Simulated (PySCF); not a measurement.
Benzophenone, SMILES c1cc(C(c2ccccc2)=O)ccc1 (GFN2-xTB optimised geometry):

```
24

O      1.474    -1.257    -0.570
C      0.871    -0.373     0.004
C      1.583     0.717     0.720
C      1.072     1.287     1.884
C      1.784     2.276     2.539
C      3.001     2.709     2.036
C      3.519     2.137     0.885
C      2.819     1.138     0.237
C     -0.614    -0.330     0.023
C     -1.316     0.874     0.012
C     -2.698     0.868    -0.004
C     -3.392    -0.332     0.000
C     -2.700    -1.532     0.000
C     -1.318    -1.532     0.000
H      0.132     0.940     2.287
H      1.389     2.712     3.445
H      3.549     3.487     2.547
H      4.472     2.468     0.498
H      3.211     0.674    -0.656
H     -0.777     1.810    -0.009
H     -3.238     1.804    -0.020
H     -4.472    -0.330    -0.004
H     -3.240    -2.468    -0.006
H     -0.762    -2.458    -0.010
```

Method: PBE0/def2-SVP (PySCF).

What are the frontier orbital energies and the dipole moment?

HOMO-2 -7.59 eV, HOMO-1 -7.50 eV, HOMO -7.13 eV, LUMO -1.71 eV, LUMO+1 -0.57 eV; dipole moment 3.09 D.

On the same geometry PBE/def2-SVP (PySCF) gives HOMO-2 -6.53 eV, HOMO-1 -6.47 eV, HOMO -5.49 eV, LUMO -2.54 eV, LUMO+1 -1.45 eV; dipole moment 2.90 D.

Meta-Löwdin charges at PBE0/def2-SVP: O1 -0.41, C2 0.34, C3 -0.04, C4 -0.10, C5 -0.11, C6 -0.09, C7 -0.11, C8 -0.09, C9 -0.04, C10 -0.10, C11 -0.11, C12 -0.09, C13 -0.11, C14 -0.09, H15 0.12, H16 0.11, H17 0.11, H18 0.11, H19 0.12, H20 0.12, H21 0.11, H22 0.11, H23 0.11, H24 0.12.
